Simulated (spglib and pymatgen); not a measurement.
A powder of Er6FeSb2 is hexagonal.

Simulated powder pattern, Cu Kα, λ = 1.54184 Å (kinematic, ideal powder, no thermal factors, no anomalous dispersion; the 18 strongest lines at most, above 1 %, up to 2θ = 90°):

```tsv
2θ (°)	I/Imax (%)
30.87	100
33.45	57
33.74	63
38.42	24
40.35	26
43.76	21
46.59	6.6
51.84	18
56.37	29
56.93	6.4
59.62	13
61.74	23
64.83	13
66.51	6.0
72.37	8.9
73.81	5.7
75.11	7.1
83.06	6.5
```

Question: What lattice and cell parameters give these lines?

Answer: Centring P, a = b = 8.1163 Å, c = 4.1371 Å, α = β = 90.00°, γ = 120.00°. Lines: 30.87° (1 1 -2 1), 33.45° (2 0 -2 1), 33.74° (2 1 -3 0), 38.42° (3 0 -3 0), 40.35° (2 1 -3 1), 43.76° (0002), 46.59° (3 1 -4 0), 51.84° (3 1 -4 1), 56.37° (2 1 -3 2), 56.93° (4 0 -4 1), 59.62° (3 0 -3 2), 61.74° (3 2 -5 1), 64.83° (4 1 -5 1), 66.51° (5 0 -5 0), 72.37° (1 1 -2 3), 73.81° (2 0 -2 3), 75.11° (4 2 -6 1), 83.06° (5 0 -5 2). The structure behind the pattern has space group P-62m (No. 189); the lines alone need not fix it.

Structure: Materials Project mp-1206054, relaxed with DFT. By spglib and pymatgen, symprec 0.01 Å.
